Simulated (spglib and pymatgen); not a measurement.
The cell below is in an arbitrary setting: basis, origin, orientation and order of atoms are not standard.

```cif
data_F6KRh
_chemical_formula_sum 'F6 K1 Rh1'
_space_group_name_H-M_alt 'P 1'
_space_group_IT_number 1
_cell_length_a 4.89082
_cell_length_b 6.40683
_cell_length_c 8.86300
_cell_angle_alpha 83.130
_cell_angle_beta 135.115
_cell_angle_gamma 130.919
loop_
_space_group_symop_operation_xyz
  'x, y, z'
loop_
_atom_site_label
_atom_site_type_symbol
_atom_site_fract_x
_atom_site_fract_y
_atom_site_fract_z
_atom_site_occupancy
F1 F 0.70116 0.34110 0.51441 1
F2 F 0.20504 0.14228 0.61289 1
F3 F 0.61230 0.64802 0.21711 1
F4 F 0.03608 0.74650 0.07765 1
F5 F 0.12494 0.43958 0.37495 1
F6 F 0.53220 0.94532 0.97917 1
K1 K 0.86862 0.04380 0.79603 1
Rh1 Rh 0.86862 0.04380 0.29603 1
```

### Question
Determine the space group and list the independent atoms.

### Answer
Trigonal, point group -3, Pearson symbol hR8; the primitive cell holds 8 atoms. Sites, in one of the equivalent choices of origin:

Space group R-3, hexagonal axes (No. 148); a = 7.3914 Å, b = 7.3914 Å, c = 7.1681 Å, α = 90.00°, β = 90.00°, γ = 120.00°

```csv
atom,site,symmetry,x,y,z
K,3b,-3.,0.0000,0.0000,0.5000
Rh,3a,-3.,0.0000,0.0000,0.0000
F,18f,1,0.1648,0.2310,0.1521
```

Coordinates from mp-1080622 of the Materials Project (computed, not measured). Analysis: spglib and pymatgen, 0.01 Å.
